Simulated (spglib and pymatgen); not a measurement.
## CaHoV2O6 in Pc

Space group Pc (No. 7); a = 5.350 Å, b = 5.581 Å, c = 9.272 Å, α = γ = 90.00°, β = 124.49°

```csv
atom,site,symmetry,x,y,z
Ca,2a,1,0.2654,0.3032,0.2515
Ho,2a,1,0.7273,0.1837,0.7489
V,2a,1,0.0015,0.2535,0.4999
V,2a,1,0.4992,0.7462,0.4999
O,2a,1,0.1272,0.7201,0.2387
O,2a,1,0.7552,0.5538,0.4444
O,2a,1,0.3585,0.5569,0.0530
O,2a,1,0.6576,0.0408,0.4503
O,2a,1,0.2583,0.0391,0.0523
O,2a,1,0.8499,0.2157,0.2611
```

How many optical modes are there at Γ, of which symmetry, and which show in IR and Raman spectra?

Point group m, 20 atoms in the primitive cell, 60 modes. Γ = 30A' + 30A''. Acoustic: 2A' + A''. IR active: 28A' + 29A''. Raman active: 28A' + 29A''. Silent: none. (Labels as in phonopy's character tables, standard setting.)

State what symmetry allows for the dielectric, piezoelectric and elastic tensors.


```
Property                                                                                                    Result
------------------------  ----------------------------------------------------------------------------------------
Point group                                                                                                      m
Centre of inversion                                                                                             no
Chiral (Sohncke) group                                                                                          no
Spontaneous polarisation                                                                  allowed, components x, z
Dielectric tensor                                                       4 independent; non-zero ε11, ε22, ε33, ε13
Piezoelectric tensor                     10 independent; non-zero d11, d12, d13, d15, d24, d26, d31, d32, d33, d35
Elastic tensor            13 independent; non-zero C11, C12, C13, C15, C22, C23, C25, C33, C35, C44, C46, C55, C66
```

(Cartesian frame: b along y, a along x; Voigt indices.)

The structure is the DFT-relaxed one (GGA, GGA+U or r2SCAN) of Materials Project entry mp-1041222. Analysis: spglib and pymatgen, 0.01 Å.
